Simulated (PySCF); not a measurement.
Gas-phase reaction: 2 B(OH)3 + B → (HBO2)3 + 3 H

Computed with PySCF (xtb for GFN2) and rigid-rotor harmonic-oscillator thermochemistry at 1 bar. † marks an energy on the PBE0/def2-TZVP geometry and frequencies; other levels use their own. 6-31G* has spherical d functions here. Open shells (unrestricted): B (multiplicity 2), H (multiplicity 2); the rest are closed-shell singlets. GFN2 has no spin-polarisation term. Spin-orbit splitting is ignored; it lowers the true energy and changes the entropy of B.

GFN2-xTB gives ΔH°(298 K) = -279 kJ.

Task: What do r2SCAN/def2-TZVP†, HF/6-31G*, ωB97M-V/def2-TZVP† give?

Result: r2SCAN/def2-TZVP†: -207 kJ; HF/6-31G*: -318 kJ; ωB97M-V/def2-TZVP†: -190 kJ. For scale, ΔH°(298 K) is -279 kJ at this level, -190 kJ at ωB97M-V/def2-TZVP†, and runs from -318 to -153 kJ over the 18 levels computed († marks an energy on the PBE0/def2-TZVP geometry).
